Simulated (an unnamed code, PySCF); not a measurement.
Process, species as SMILES: C1CC12CC2 + 7 C (CH4) → 6 CC (C2H6) [ethane]
Each molecule is optimised on its own at B3LYP-D3(BJ)/def2-TZVP (unnamed code).
Geometry of the first species:
SMILES: C1C2(C1)CC2
```xyz
13

C      0.0000     0.0000     0.0000
C     -0.0042     0.7545     1.2698
C     -0.0040    -0.7717     1.2594
C      0.7672     0.0086    -1.2621
C     -0.7590     0.0085    -1.2671
H     -0.9167     1.2536     1.5717
H      0.9063     1.2537     1.5777
H     -0.9164    -1.2750     1.5546
H      0.9065    -1.2748     1.5605
H      1.2695    -0.9007    -1.5682
H      1.2693     0.9221    -1.5558
H     -1.2591    -0.9009    -1.5764
H     -1.2593     0.9220    -1.5641
```

Quantity: bond separation energy (0 K, with B3LYP-D3(BJ) harmonic zero-point energies from PySCF), in kcal/mol. Valence correlation only, unless marked. Spin-orbit coupling is left out. Non-relativistic. Basis-set limits of correlation are two-point, X^-3; Hartree-Fock from the larger set. The bracket is a focal-point correction in the basis named.

| level | program | bond separation energy (kcal/mol) |
|---|---|---|
| PBE/def2-TZVPD | unnamed code | -32.9 |
| PBE-D3(BJ)/def2-TZVPD | unnamed code + dftd3 | -34.5 |
| BLYP-D4/def2-TZVPD | unnamed code + dftd4 | -32.7 |
| revPBE/def2-TZVPD | unnamed code | ___ |
| r2SCAN/def2-TZVPD | unnamed code | -34.2 |
| PBE0/6-31G* | unnamed code | -41.4 |
| PBE0/def2-SVP | unnamed code | -39.8 |
| PBE0-D3(BJ)/def2-TZVP | unnamed code + dftd3 | -37.8 |
| PBE0-D3(BJ)/def2-TZVPD | unnamed code + dftd3 | -37.8 |
| BHLYP-D3(BJ)/def2-TZVPD | unnamed code + dftd3 | -41.4 |
| TPSSh-D3(BJ)/def2-TZVPD | PySCF + dftd3 | -33.0 |
| r2SCAN0/def2-TZVPD | unnamed code | -37.0 |
| HSE06-D4/def2-TZVPD | unnamed code + dftd4 | ___ |
| B2PLYP/def2-TZVPD | unnamed code | ___ |
| SCS-MP2/6-31G | unnamed code | -38.7 |
| SCS-MP2/cc-pVTZ | unnamed code | -36.4 |
| CCSD/6-31G | unnamed code | -40.3 |
| CCSD/cc-pVTZ | unnamed code | -39.0 |
| RI-MP2/CBS(cc-pVTZ,cc-pVQZ)+[CCSD(T)-MP2]/cc-pVTZ | unnamed code | ___ |

Q: What belongs in the gaps?

A: 
- revPBE/def2-TZVPD, bond separation energy (kcal/mol): -28.1
- HSE06-D4/def2-TZVPD, bond separation energy (kcal/mol): -37.4
- B2PLYP/def2-TZVPD, bond separation energy (kcal/mol): -35.6
- RI-MP2/CBS(cc-pVTZ,cc-pVQZ)+[CCSD(T)-MP2]/cc-pVTZ, bond separation energy (kcal/mol): -37.7
